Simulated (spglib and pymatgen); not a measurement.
CeCuSn: a form to analyse

CeCuSn: hexagonal, a = 4.5563 Å, b = 4.5563 Å, c = 8.0209 Å, α = 90.00°, β = 90.00°, γ = 120.00°.

Task: Compute d for (-1 2 3) and (-2 2 1) and their interplanar angle.

Result: d(-1 2 3) = 1.734 Å, d(-2 2 1) = 1.916 Å, angle between normals 37.3°; both lie in the zone [-4 -5 2].

Task: Give the spacings of the planes (3 -1 1) and (3 2 -1) and the angle between them.

Result: d(3 -1 1) = 1.466 Å, d(3 2 -1) = 0.900 Å, angle between normals 45.6°; both lie in the zone [-1 6 9].

Task: Compute d for (2 -1 0) and (331) and their interplanar angle.

Result: d(2 -1 0) = 2.278 Å, d(331) = 0.756 Å, angle between normals 60.1°; both lie in the zone [-1 -2 9].

Structure: Materials Project mp-22761, relaxed with DFT. Worked out with spglib and pymatgen to 0.01 Å.
